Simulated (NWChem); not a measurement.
|  | SMILES | formula | geometry optimised at |
|---|---|---|---|
| A | [CH3][SnH]([Cl])[Cl] | CH4Cl2Sn | PBE0/def2-SVP |
| B | [Br][SnH2][NH2] | SnNH4Br | PBE0/def2-SVP |
| C | CC[Te]F | C2H5FTe | PBE0/def2-SVP |
| D | [Cl][SnH]([Cl])[O]C | CH4Cl2OSn | PBE-D3(BJ)/def2-SVP |

### Question
Rank by dipole moment, lowest first, as NWChem gives it at Hartree-Fock/def2-SVP; def2 core potentials past Kr. Flexible species stand in one conformer each, which need not be the lowest.

### Answer
D (1.19 D), B (1.76 D), C (3.32 D), A (3.77 D)
